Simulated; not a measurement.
AlH2 (SMILES [AlH2]), charge 0, multiplicity 2, relaxed at each level with the program; harmonic frequencies from differences of analytic forces, average atomic masses, frozen cores. Open shells are unrestricted.

| mode | HF/def2-TZVPP (cm⁻¹) | PBE/def2-TZVPP (cm⁻¹) | B3LYP/def2-TZVPP (cm⁻¹) | PBE0/def2-TZVPP (cm⁻¹) | MP2/cc-pV(T+d)Z (cm⁻¹) | CCSD(T)/cc-pV(T+d)Z (cm⁻¹) |
|---|---|---|---|---|---|---|
| 1 | 823 | 740 | 772 | 762 | 790 | ? |
| 2 | 1925 | 1755 | 1811 | 1821 | 1904 | ? |
| 3 | 1942 | 1803 | 1855 | 1861 | 1930 | ? |

**Question.** Modes are in rising order at each level. What belongs in the gaps?

**Answer.** 
- 2, CCSD(T)/cc-pV(T+d)Z (cm⁻¹): 1844
- 3, CCSD(T)/cc-pV(T+d)Z (cm⁻¹): 1878
- 1, CCSD(T)/cc-pV(T+d)Z (cm⁻¹): 770
